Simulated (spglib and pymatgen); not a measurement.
## CdGe(BiO3)2 structure problem

Space group Pbcn (No. 60); a = 10.586 Å, b = 10.351 Å, c = 5.709 Å, α = 90.00°, β = 90.00°, γ = 90.00°

```
atom  site  symmetry       x       y       z
----  ----  --------  ------  ------  ------
Cd      4c       .2.  0.0000  0.1139  0.7500
Ge      4c       .2.  0.0000  0.3464  0.2500
Bi      8d         1  0.2588  0.1074  0.2851
O       8d         1  0.1218  0.4442  0.1250
O       8d         1  0.0785  0.2504  0.4650
O       8d         1  0.6466  0.4704  0.0135
```

Q: Which lines does a powder of this crystal give with Mo Kα radiation (λ = 0.71073 Å)?

A: Simulated powder pattern, Mo Kα, λ = 0.71073 Å (kinematic, ideal powder, no thermal factors, no anomalous dispersion; the 30 strongest lines at most, above 1 %, up to 2θ = 45°):

```csv
2θ (°),I/Imax (%),hkl
7.70,10,(200)
10.64,8.7,(021)
11.02,3.8,(220)
11.31,3.4,(121)
13.14,100,(221)
14.30,15,(002)
14.82,3.0,(102)
15.43,14,(400)
15.79,11,(040)
16.26,3.2,(202)
17.58,3.4,(240)
18.78,5.8,(421)
21.10,16,(402)
21.36,13,(042)
22.15,13,(440)
23.28,4.8,(123)
23.30,3.0,(441)
24.24,15,(223)
25.62,16,(621)
26.05,10,(261)
26.46,10,(442)
31.16,4.1,(800)+(304)
32.89,5.7,(623)
33.24,3.7,(263)
34.28,4.2,(661)
34.44,3.0,(802)
35.11,4.0,(840)+(344)
36.66,2.9,(444)
38.09,3.3,(842)
40.76,3.3,(10 2 1)
```

The structure is the DFT-relaxed one (GGA, GGA+U or r2SCAN) of Materials Project entry mp-555027. By spglib and pymatgen, symprec 0.01 Å.
